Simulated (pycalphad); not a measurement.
All values are pycalphad results on the COST 507 light-alloy database (1999) (1 atm), not direct measurements. These are 1990s assessments: newer ones move some temperatures and phases. Phase fractions are per mole of atoms.

Give the equilibrium state of Al-90.6Sn (at.%) at 352 °C.


```
T = 625.00 K, P = 101325 Pa, N = 1 mol of atoms
G = -36306 J/mol, H = 17522 J/mol, S = 86.12 J/(mol K)  (SER reference)
chemical potentials (J/mol): Al -21170, Sn -37876
phase             fraction      x(Al)      x(Sn)
LIQUID              0.9797     0.0753     0.9247
FCC_A1              0.0203     0.9997   0.000294
```

Give the equilibrium state of Al-90.6Sn (at.%) at 177 °C.


```
T = 450.00 K, P = 101325 Pa, N = 1 mol of atoms
G = -23000 J/mol, H = 4373 J/mol, S = 60.83 J/(mol K)  (SER reference)
chemical potentials (J/mol): Al -13571, Sn -23978
phase             fraction      x(Al)      x(Sn)
BCT_A5              0.9106     0.0050     0.9950
FCC_A1              0.0894     1.0000   9.57e-06
```

FCC_A1 is fcc; BCT_A5 is bct (Sn).
